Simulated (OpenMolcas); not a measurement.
## Spin-orbit levels of [V(OH)4]-

[V(OH)4]-, a model complex in vacuum: tetrahedral, V–OH 1.85 Å; shape imposed, not necessarily the one it adopts.

```xyz
9

V      0.0000     0.0000     0.0000
O      1.0664     1.0664     1.0664
H      1.9370     0.7946     1.3658
O      1.0664    -1.0664    -1.0664
H      2.0254    -1.0360    -1.0360
O     -1.0664     1.0664    -1.0664
H     -1.0360     2.0254    -1.0360
O     -1.0664    -1.0664     1.0664
H     -1.0360    -1.0360     2.0254
```

Levels from state-averaged CASSCF(2,5) on the 3d orbitals, ANO-RCC-VDZP on V, O and ANO-RCC-VDZ on H, scalar-relativistic DKH2, RICD integrals (OpenMolcas), with spin-orbit coupling by RASSI and atomic mean-field integrals over 45 states.

```json
[
 {"E (cm⁻¹)": "0.0", "states": "1", "spin-free parts": "3A2 parentage 100 %"},
 {"E (cm⁻¹)": "1.6", "states": "1", "spin-free parts": "3A2 parentage 100 %"},
 {"E (cm⁻¹)": "1.7", "states": "1", "spin-free parts": "3A2 parentage 100 %"},
 {"E (cm⁻¹)": "8540", "states": "1", "spin-free parts": "3T2 parentage 100 %"},
 {"E (cm⁻¹)": "8550", "states": "1", "spin-free parts": "3T2 parentage 100 %"},
 {"E (cm⁻¹)": "8560", "states": "1", "spin-free parts": "3T2 parentage 100 %"},
 {"E (cm⁻¹)": "9210", "states": "1", "spin-free parts": "3T2 parentage 100 %"},
 {"E (cm⁻¹)": "9220", "states": "1", "spin-free parts": "3T2 parentage 100 %"},
 {"E (cm⁻¹)": "9220", "states": "1", "spin-free parts": "3T2 parentage 100 %"},
 {"E (cm⁻¹)": "10060", "states": "1", "spin-free parts": "3T2 parentage 99 %"}
]
```

The minimal active space holds the metal's open shell only. The geometry is a model, so the numbers describe that model and not a measured compound. CASSCF on this space leaves out dynamic correlation.
